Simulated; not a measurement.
**Decaying states in the gap of Ba2TeSe**

Aim: relax a made-up compound, Ba2TeSe, and see how good a tunnel barrier it would be. It is built by putting Te for S, Ba for Sr in the Sr2SeS structure of space group R-3m, with the volume rescaled by atomic radii. The parent structure comes from the Materials Project.

Calculated with an electronic-structure code; PBEsol DFT, plane waves, PAW files, in the first sound run; inputs show where later runs differ.

The structure was built from a prototype and need not be the compound's stable phase.

## (1) The structure

The structure is trigonal, space group R-3m (No. 166). The conventional cell has a = 4.653 Å, b = 4.653 Å, c = 22.823 Å, α = 90.00°, β = 90.00°, γ = 120.00°. Nearest to Ba lie 3 Te at 3.25 Å and 3 Se at 3.33 Å. Se has 6 Ba at 3.33 Å nearest. Nearest to Te lie 6 Ba at 3.25 Å. It derives from Sr2SeS. Te for S, Ba for Sr in the Sr2SeS structure of space group R-3m. Farther neighbours and most contacts between anions are not listed.

## (2) Cell and atoms at rest

The substituted atoms don't fit the parent's cell, so cell and atoms relax together. A small smearing keeps the run stable in case the gap closes on the way.

input.yaml reads:

```yaml
crystal:
  lattice:
    - [2.3265969217, 1.343261359, 7.607558126]
    - [-2.3265969217, 1.343261359, 7.607558126]
    - [0.0, -2.686522718, 7.607558126]
  atoms:
    - { symbol: Ba, position: [0.24718407, 0.24718407, 0.24718407] }
    - { symbol: Ba, position: [0.75281593, 0.75281593, 0.75281593] }
    - { symbol: Se, position: [0.0, 0.0, 0.0] }
    - { symbol: Te, position: [0.5, 0.5, 0.5] }
kpoints:
  mp_grid: { grid: [6, 6, 6] }
scf:
  occupations: { method: gaussian, width: 0.03 }
hamiltonian:
  xc: pbesol
output:
  forces: true
  stress: true
relax:
  f_tol: 0.02
  max_steps: 60
  cell: {}
```

The run is started by

```console
> dft run input.yaml --threads 2 --pin off --max-ram 4096MiB --backend cpu --events-out ev --progress --plain --runs-dir out
```

The runs that follow: band edges; decaying states in the gap; decay over the two-dimensional zone; band edges at another level; A repeat with changed settings. Settings of the main run: plane (001), cutoff 420 eV, 6×6×6 k-mesh, gap between the searched band edges 1.5134 eV.

What does the calculation give for the least decay constant at mid-gap, normal to (001)?

With PBEsol, the slowest decay at the wavevectors tried is κ = 0.191 Å⁻¹, normal to (001). Through such a film the transmission near mid-gap falls as exp(−2κd), a factor of ten every 6.0 Å. A free electron under a barrier of half the gap would need a mass of 0.18 mₑ to decay at this rate. The compound is made up by substitution; its stability against other phases and against distortions of the cell's symmetry was not tested.

| Property | Result |
| --- | --- |
| band gap | 1.51 eV |
| least decay constant at mid-gap, normal to (001) | 0.191 Å⁻¹ |
| least decay constant on a mesh, normal to (001) | 0.189 Å⁻¹ |

A semilocal functional narrows gaps, while spin-orbit coupling, left out here, narrows them in compounds of heavy elements, so the error in κ can go either way.

Wall times in the study that this comes from, which may hold more runs than are used here (PBEsol, Ba2TeSe, 4 atoms, cutoff 420 eV), all on 2 threads of Arm Neoverse V2, shared host:

| run | k-mesh | runs | wall time |
| --- | --- | --- | --- |
| cell relaxation | 6×6×6 | 1 | 19 s |
| SCF and bands | 6×6×6 | 1 | 14 s |
| SCF and transmission | 6×6×6 | 2 | 12 to 27 s each |
| SCF and transmission (altered settings) | 5×5×5 | 1 | 26 s |

[Logs are printed without paths, hosts, clocks, repeated set-up lines and the standing remarks that a program may print on its own settings, such as how far it seeks lower states.]

[Hosts, paths, dates, database ids (printed as entryN), source tags and the programs' standing remarks are cut or masked in the printed files.]

[New means built here by substitution; the compound itself may be known and measured.]
